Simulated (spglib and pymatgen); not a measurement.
# CeInAu: one structure

CeInAu: hexagonal, a = 7.7703 Å, b = 7.7703 Å, c = 4.2668 Å, α = 90.00°, β = 90.00°, γ = 120.00°.

Question: Compute d for (-2 3 1) and (-2 3 3) and their interplanar angle.

Answer: d(-2 3 1) = 2.185 Å, d(-2 3 3) = 1.241 Å, angle between normals 30.0°; both lie in the zone [320].

Question: Compute d for (1 -2 2) and (213) and their interplanar angle.

Answer: d(1 -2 2) = 1.870 Å, d(213) = 1.241 Å, angle between normals 46.5°; both lie in the zone [-8 1 5].

Question: Give the spacings of the planes (-1 3 -1) and (-2 1 3) and the angle between them.

Answer: d(-1 3 -1) = 2.185 Å, d(-2 1 3) = 1.336 Å, angle between normals 112.6°; both lie in the zone [211].

Structure: Materials Project mp-19718, relaxed with DFT. (spglib and pymatgen; tolerance 0.01 Å.)
